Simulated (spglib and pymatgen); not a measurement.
**Nd$_{2}$ZnSb$_{4}$ in P-4m2**

```cif
data_Nd2Sb4Zn
_chemical_formula_sum 'Nd2 Zn1 Sb4'
_space_group_name_H-M_alt 'P-4m2'
_space_group_IT_number 115
_space_group_name_Hall 'P -4 -2'
_cell_length_a 4.37719
_cell_length_b 4.37719
_cell_length_c 10.13744
_cell_angle_alpha 90.000
_cell_angle_beta 90.000
_cell_angle_gamma 90.000
loop_
_atom_site_label
_atom_site_type_symbol
_atom_site_symmetry_multiplicity
_atom_site_Wyckoff_symbol
_atom_site_fract_x
_atom_site_fract_y
_atom_site_fract_z
_atom_site_occupancy
Nd1 Nd 2 g 0.00000 0.50000 0.24937 1
Zn1 Zn 1 c 0.50000 0.50000 0.50000 1
Sb1 Sb 2 g 0.50000 0.00000 0.34994 1
Sb2 Sb 1 b 0.50000 0.50000 0.00000 1
Sb3 Sb 1 a 0.00000 0.00000 0.00000 1
```

What layers does a cut along (100) meet, and what is the surface unit cell?

Surface mesh 4.377 Å × 10.137 Å, angle 90.0°, area 44.37 Å². The stacking repeats (up to a lateral shift) every 4.377 Å. Layers (atoms within 0.1 Å grouped), per mesh:

```
layer  height (Å)      atoms  gap to next (Å)
-----  ----------  ---------  ---------------
1            0.00  Nd Sb2 Zn             2.19
2            2.19     Nd Sb2             2.19
```

The structure is the DFT-relaxed one (GGA, GGA+U or r2SCAN) of Materials Project entry mp-1220245. By spglib and pymatgen, symprec 0.01 Å.
